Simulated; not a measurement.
Eu, multiplicity 8 (core potentials on Eu); the program with PBE/def2-TZVP.

Here is a job for the program.
Input for the program:
```yaml
crystal:
  periodic: [false, false, false]
  atoms:
    - {symbol: Eu, position_ang: [0.00000000, 0.00000000, 0.00000000]}
basis:
  gaussian:
    orbitals: def2-TZVP
hamiltonian:
  xc: pbe
magnetization: {spin_polarized: true, initial_magnetization: 7}
```

Write the output that the program gives for this input, abridged.


```
Functional definition: PBE
basis functions trapped inside cores are left out: 1
776 factors; their error is unknown
mean field evaluation 1: about -19329.9578 eV, gradient 4.2e1 eV
mean field evaluation 2: about -18884.5872 eV, gradient 3.7e2 eV
mean field evaluation 4: about -19304.7846 eV, gradient 1.2e2 eV
mean field evaluation 8: about -19331.7025 eV, gradient 1.6e-5 eV
mean field evaluation 16: about -19330.6733 eV, gradient 4.1e0 eV
mean field -19331.70250264 eV, -710.4269634734 hartree, gradient 1.5e-5 eV, S^2 15.758269; 4 other end points of the search recorded, 0 dependent functions left out
reference -19331.70252987 eV, -710.4269644740 hartree; 21, 14 occupied and 71, 78 virtual orbitals, 776 factors
Total energy: -19331.70252987 eV, -710.4269644740 hartree
```
